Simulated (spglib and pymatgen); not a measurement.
Ge7Ir3: one structure

Data:

```
Ge7Ir3
1.0
   -4.35417     4.35417     4.35417
    4.35417    -4.35417     4.35417
    4.35417     4.35417    -4.35417
Ge Ir
14 6
Direct
  0.75000   0.50000   0.25000
  0.25000   0.50000   0.75000
  0.50000   0.25000   0.75000
  0.50000   0.75000   0.25000
  0.25000   0.75000   0.50000
  0.75000   0.25000   0.50000
  0.00000   0.00000   0.33462
  0.00000   0.00000   0.66538
  0.00000   0.66538   0.00000
  0.00000   0.33462   0.00000
  0.66538   0.66538   0.66538
  0.33462   0.33462   0.33462
  0.66538   0.00000   0.00000
  0.33462   0.00000   0.00000
  0.33955   0.00000   0.33955
  0.66045   0.00000   0.66045
  0.00000   0.66045   0.66045
  0.00000   0.33955   0.33955
  0.33955   0.33955   0.00000
  0.66045   0.66045   0.00000
```

Problem. Reduce this cell to its standard setting and name the space group.

Solution. Cubic, point group m-3m, Pearson symbol cI40; the primitive cell holds 20 atoms. Sites, in one of the equivalent choices of origin:

Space group Im-3m (No. 229); a = b = c = 8.7083 Å, α = β = γ = 90.00°

```json
[
 {"atom": "Ge", "site": "12d", "symmetry": "-4m.2", "x": "0.0000", "y": "0.2500", "z": "0.5000"},
 {"atom": "Ge", "site": "16f", "symmetry": ".3m", "x": "0.1673", "y": "0.1673", "z": "0.1673"},
 {"atom": "Ir", "site": "12e", "symmetry": "4m.m", "x": "0.0000", "y": "0.0000", "z": "0.3395"}
]
```

Coordinates from mp-505780 of the Materials Project (computed, not measured). Analysis: spglib and pymatgen, 0.01 Å.
